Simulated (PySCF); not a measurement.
Gas-phase reaction: 3 CCl4 + C2F5 + 3 Cl ⇌ 5 CCl3F

Method: PySCF energies plus ideal-gas RRHO corrections (1 bar). † marks an energy on the PBE0/def2-TZVP geometry and frequencies; other levels use their own. MP2 freezes the core. 6-31G* has spherical d functions here. Open shells (unrestricted): C2F5 (multiplicity 2), Cl (multiplicity 2, electronic degeneracy 6); the rest are closed-shell singlets. Spin-orbit splitting is ignored; it lowers the true energy and changes the entropy of Cl. B3LYP is the form with VWN-RPA correlation. C2F5: computed as isolated molecules; such fragments, hydroxides, amides, oligomers or adducts are transient or little studied in the gas. MP2 isn't extrapolated to the basis-set limit; its ΔH°(298 K) is -574.0 kJ in def2-SVP and -644.1 kJ in def2-TZVPP. The harmonic model lacks anharmonicity and excited electronic states, which grow with temperature; levels with a mode under 35 cm⁻¹ are left out. Internal rotation in C2F5 is treated as a harmonic vibration of one conformer, which makes the entropy rough.

```csv
level,"ΔE electronic, kJ","ΔH°(298 K), kJ","ΔS°(298 K), J/K","ΔG°(1400 K), kJ"
B3LYP/6-31G*,-562,-562,-227,-235
HF/6-31G*,-256,-255,-229,76
MP2/def2-SVP†,-574,-574,-227,-248
MP2/def2-TZVPP†,-644,-644,-227,-318
r2SCAN/def2-TZVP†,-652,-652,-227,-326
LDA/def2-TZVP†,-837,-838,-227,-512
ωB97M-V/def2-TZVP†,-660,-660,-227,-335
```
ΔH° is lowest at LDA/def2-TZVP† and highest at HF/6-31G*. No reference value is set beside these.
